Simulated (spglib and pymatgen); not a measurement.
## ErSc(BO₃)₂: one structure

This cell was written in a non-standard basis with a shifted origin.

```
CELL_PARAMETERS angstrom
     -5.06849     1.61983    -2.85942
      1.39177    -4.80706     3.38302
      6.41155    -2.20645     8.71960
ATOMIC_POSITIONS crystal
  B  0.43012 0.57263 0.34327
  B  0.43012 0.06427 0.83491
  Er 0.43012 0.81845 0.58909
  O  0.99744 0.08194 0.11158
  O  0.86280 0.55496 0.06660
  O  0.73844 0.29596 0.63392
  O  0.17112 0.77362 0.85258
  O  0.12180 0.34094 0.54426
  O  0.68912 0.86328 0.32560
  Sc 0.43012 0.31845 0.08909
```

### Question
What is the symmetry of this crystal? Give space group, standard cell and sites.

### Answer
Trigonal, point group -3, Pearson symbol hR10; the primitive cell holds 10 atoms. Sites, in one of the equivalent choices of origin:

Space group R-3, hexagonal axes (No. 148); a = b = 4.894 Å, c = 16.017 Å, α = β = 90.00°, γ = 120.00°

```json
[
 {"atom": "Er", "site": "3a", "symmetry": "-3.", "x": "0.0000", "y": "0.0000", "z": "0.0000"},
 {"atom": "Sc", "site": "3b", "symmetry": "-3.", "x": "0.0000", "y": "0.0000", "z": "0.5000"},
 {"atom": "B", "site": "6c", "symmetry": "3.", "x": "0.0000", "y": "0.0000", "z": "0.2458"},
 {"atom": "O", "site": "18f", "symmetry": "1", "x": "0.0164", "y": "0.2919", "z": "0.2471"}
]
```

Coordinates from mp-1225475 of the Materials Project (computed, not measured). By spglib and pymatgen, symprec 0.01 Å.
